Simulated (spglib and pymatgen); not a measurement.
Zn₇Sb₈Ru₉ structure problem

An unreduced description of a crystal follows.

```yaml
crystal:
  lattice:
    - [4.85921, -13.37023, 3.74881]
    - [-6.34453, 5.11971, -2.38293]
    - [10.85569, -2.68073, -4.38787]
  atoms:
    - { symbol: Ru, position: [0.56289, 0.57136, 0.33162] }
    - { symbol: Ru, position: [0.31587, 0.83030, 0.46109] }
    - { symbol: Ru, position: [0.31587, 0.83030, 0.70811] }
    - { symbol: Ru, position: [0.31587, 0.32434, 0.70811] }
    - { symbol: Ru, position: [0.80991, 0.81838, 0.95513] }
    - { symbol: Ru, position: [0.80991, 0.31242, 0.20215] }
    - { symbol: Ru, position: [0.80991, 0.31242, 0.95513] }
    - { symbol: Ru, position: [0.31587, 0.32434, 0.95513] }
    - { symbol: Ru, position: [0.80991, 0.81838, 0.70811] }
    - { symbol: Sb, position: [0.11091, 0.66740, 0.10563] }
    - { symbol: Sb, position: [0.06289, 0.07136, 0.58162] }
    - { symbol: Sb, position: [0.56289, 0.57136, 0.10563] }
    - { symbol: Sb, position: [0.06289, 0.07136, 0.08162] }
    - { symbol: Sb, position: [0.56289, 0.02334, 0.55761] }
    - { symbol: Sb, position: [0.56289, 0.11938, 0.10563] }
    - { symbol: Sb, position: [0.01487, 0.47532, 0.55761] }
    - { symbol: Sb, position: [0.56289, 0.57136, 0.55761] }
    - { symbol: Zn, position: [0.56289, 0.07136, 0.33162] }
    - { symbol: Zn, position: [0.06289, 0.57136, 0.83162] }
    - { symbol: Zn, position: [0.06289, 0.07136, 0.33162] }
    - { symbol: Zn, position: [0.56289, 0.57136, 0.83162] }
    - { symbol: Zn, position: [0.56289, 0.07136, 0.83162] }
    - { symbol: Zn, position: [0.06289, 0.57136, 0.33162] }
    - { symbol: Zn, position: [0.06289, 0.07136, 0.83162] }
```

**Question.** Determine the space group and list the independent atoms.

**Answer.** Cubic, point group m-3m, Pearson symbol cF96; the primitive cell holds 24 atoms. Sites, in one of the equivalent choices of origin:

Space group Fm-3m (No. 225); a = 12.0119 Å, b = 12.0119 Å, c = 12.0119 Å, α = 90.00°, β = 90.00°, γ = 90.00°

```json
[
 {"atom": "Zn", "site": "24d", "symmetry": "m.mm", "x": "0.0000", "y": "0.2500", "z": "0.2500"},
 {"atom": "Zn", "site": "4a", "symmetry": "m-3m", "x": "0.0000", "y": "0.0000", "z": "0.0000"},
 {"atom": "Sb", "site": "24e", "symmetry": "4m.m", "x": "0.0000", "y": "0.0000", "z": "0.2740"},
 {"atom": "Sb", "site": "8c", "symmetry": "-43m", "x": "0.2500", "y": "0.2500", "z": "0.2500"},
 {"atom": "Ru", "site": "32f", "symmetry": ".3m", "x": "0.1235", "y": "0.1235", "z": "0.1235"},
 {"atom": "Ru", "site": "4b", "symmetry": "m-3m", "x": "0.5000", "y": "0.5000", "z": "0.5000"}
]
```

The structure is the DFT-relaxed one (GGA, GGA+U or r2SCAN) of Materials Project entry mp-981247. (spglib and pymatgen; tolerance 0.01 Å.)
